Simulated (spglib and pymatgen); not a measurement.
Given:

```yaml
crystal:
  lattice:
    - [5.94715, 0.00000, 0.00000]
    - [0.00000, 11.51088, 0.00000]
    - [0.00000, 0.00000, 3.39318]
  atoms:
    - { symbol: Y, position: [0.62662, 0.34968, 0.00000] }
    - { symbol: Y, position: [0.37338, 0.65032, 0.00000] }
    - { symbol: Y, position: [0.12662, 0.15032, 0.00000] }
    - { symbol: Y, position: [0.87338, 0.84968, 0.00000] }
    - { symbol: Mn, position: [0.63137, 0.08627, 0.00000] }
    - { symbol: Mn, position: [0.36863, 0.91373, 0.00000] }
    - { symbol: Mn, position: [0.13137, 0.41373, 0.00000] }
    - { symbol: Mn, position: [0.86863, 0.58627, 0.00000] }
    - { symbol: B, position: [0.78272, 0.18480, 0.50000] }
    - { symbol: B, position: [0.21728, 0.81520, 0.50000] }
    - { symbol: B, position: [0.28272, 0.31520, 0.50000] }
    - { symbol: B, position: [0.71728, 0.68480, 0.50000] }
    - { symbol: B, position: [0.86146, 0.03218, 0.50000] }
    - { symbol: B, position: [0.13854, 0.96782, 0.50000] }
    - { symbol: B, position: [0.36146, 0.46782, 0.50000] }
    - { symbol: B, position: [0.63854, 0.53218, 0.50000] }
    - { symbol: B, position: [0.88744, 0.45355, 0.50000] }
    - { symbol: B, position: [0.11256, 0.54645, 0.50000] }
    - { symbol: B, position: [0.38744, 0.04645, 0.50000] }
    - { symbol: B, position: [0.61256, 0.95355, 0.50000] }
    - { symbol: B, position: [0.97600, 0.30924, 0.50000] }
    - { symbol: B, position: [0.02400, 0.69076, 0.50000] }
    - { symbol: B, position: [0.47600, 0.19076, 0.50000] }
    - { symbol: B, position: [0.52400, 0.80924, 0.50000] }
```

Problem. Determine the space group and list the independent atoms.

Solution. Orthorhombic, point group mmm, Pearson symbol oP24; the primitive cell holds 24 atoms. Sites, in one of the equivalent choices of origin:

Space group Pbam (No. 55); a = 5.947 Å, b = 11.511 Å, c = 3.393 Å, α = 90.00°, β = 90.00°, γ = 90.00°

| atom | site | symmetry | x | y | z |
|---|---|---|---|---|---|
| Y | 4g | ..m | 0.1266 | 0.1503 | 0.0000 |
| Mn | 4g | ..m | 0.1314 | 0.4137 | 0.0000 |
| B | 4h | ..m | 0.2827 | 0.3152 | 0.5000 |
| B | 4h | ..m | 0.3615 | 0.4678 | 0.5000 |
| B | 4h | ..m | 0.3874 | 0.0464 | 0.5000 |
| B | 4h | ..m | 0.4760 | 0.1908 | 0.5000 |

Structure: Materials Project mp-1191988, relaxed with DFT. By spglib and pymatgen, symprec 0.01 Å.
